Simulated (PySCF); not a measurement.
Gas-phase reaction: 2 AgH + O = Ag2 + H2O

Energies from PySCF, thermal terms from the rigid-rotor harmonic-oscillator model, ideal gas at 1 bar. † marks an energy on the PBE0/def2-TZVP geometry and frequencies. CCSD(T) freezes the core. Open shells (unrestricted): O (multiplicity 3, electronic degeneracy 9); the rest are closed-shell singlets. Spin-orbit splitting is ignored; it lowers the true energy and changes the entropy of O. B3LYP is the form with VWN-RPA correlation. Ag: scalar-relativistic def2 core potential, no spin-orbit coupling. CCSD(T) isn't extrapolated to the basis-set limit; its ΔH°(298 K) is -578.7 kJ in def2-SVP and -603.1 kJ in def2-TZVPP. The harmonic model lacks anharmonicity and excited electronic states, which grow with temperature; levels with a mode under 35 cm⁻¹ are left out. Warning, large T1 diagnostic: AgH (CCSD(T)/def2-SVP†, CCSD(T)/def2-TZVPP†).

```tsv
level	ΔE electronic, kJ	ΔH°(298 K), kJ	ΔS°(298 K), J/K	ΔG°(1200 K), kJ
B3LYP/def2-TZVP†	-644	-611	-124	-454
CCSD(T)/def2-SVP†	-611	-579	-124	-422
CCSD(T)/def2-TZVPP†	-636	-603	-124	-447
HF/def2-TZVP†	-459	-426	-124	-269
r2SCAN/def2-TZVP†	-641	-608	-124	-452
LDA/def2-TZVP†	-747	-714	-124	-558
ωB97X-V/def2-TZVP†	-637	-604	-124	-448
```
ΔH° is lowest at LDA/def2-TZVP† and highest at HF/def2-TZVP†. No reference value is set beside these.
